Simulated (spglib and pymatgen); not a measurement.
# Sc11Ir4 structure problem

Space group Fm-3m (No. 225); a = b = c = 13.3705 Å, α = β = γ = 90.00°

```csv
atom,site,symmetry,x,y,z
Sc,32f,.3m,0.1565,0.1565,0.1565
Sc,24e,4m.m,0.0000,0.0000,0.1978
Sc,32f,.3m,0.3827,0.3827,0.3827
Ir,24d,m.mm,0.0000,0.2500,0.2500
Ir,4b,m-3m,0.5000,0.5000,0.5000
Ir,4a,m-3m,0.0000,0.0000,0.0000
```

Problem. Compute the powder pattern for Ag Kα radiation (λ = 0.560885 Å).

Solution. Simulated powder pattern, Ag Kα, λ = 0.560885 Å (kinematic, ideal powder, no thermal factors, no anomalous dispersion; the 30 strongest lines at most, above 1 %, up to 2θ = 30°):

| 2θ (°) | I/Imax (%) | hkl |
|---|---|---|
| 8.33 | 76 | (222) |
| 9.63 | 31 | (400) |
| 11.80 | 1.6 | (422) |
| 12.51 | 10 | (511)+(333) |
| 13.63 | 100 | (440) |
| 14.26 | 1.2 | (531) |
| 14.46 | 1.8 | (600)+(442) |
| 16.00 | 61 | (622) |
| 16.71 | 11 | (444) |
| 18.54 | 2.3 | (731)+(553) |
| 19.32 | 15 | (800) |
| 20.50 | 2.0 | (660)+(822) |
| 20.93 | 1.6 | (555)+(751) |
| 21.07 | 27 | (662) |
| 21.63 | 20 | (840) |
| 22.03 | 1.0 | (753)+(911) |
| 23.08 | 1.3 | (931) |
| 23.72 | 29 | (844) |
| 24.09 | 2.0 | (933)+(771) |
| 25.06 | 2.1 | (951)+(773) |
| 25.18 | 25 | (10 2 2)+(666) |
| 27.45 | 9.0 | (880) |
| 28.74 | 29 | (10 6 2) |
| 29.16 | 9.9 | (884)+(12 0 0) |
| 29.97 | 1.1 | (10 6 4)+(12 2 2) |

Structure: Materials Project mp-12304, relaxed with DFT. Analysis: spglib and pymatgen, 0.01 Å.
